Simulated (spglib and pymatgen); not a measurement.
Space group Fm-3m (No. 225); a = b = c = 8.375 Å, α = β = γ = 90.00°

| atom | site | symmetry | x | y | z |
|---|---|---|---|---|---|
| Sr | 8c | -43m | 0.2500 | 0.2500 | 0.2500 |
| Ca | 4b | m-3m | 0.5000 | 0.5000 | 0.5000 |
| W | 4a | m-3m | 0.0000 | 0.0000 | 0.0000 |
| O | 24e | 4m.m | 0.0000 | 0.0000 | 0.2323 |

How many optical modes are there at Γ, of which symmetry, and which show in IR and Raman spectra?

Point group m-3m, 10 atoms in the primitive cell, 30 modes. Γ = A1g + Eg + T1g + 2T2g + 5T1u + T2u. Acoustic: T1u. IR active: 4T1u. Raman active: A1g + Eg + 2T2g. Silent: T1g + T2u. (Labels as in phonopy's character tables, standard setting.)

Structure: Materials Project mp-18981, relaxed with DFT. Analysis: spglib and pymatgen, 0.01 Å.
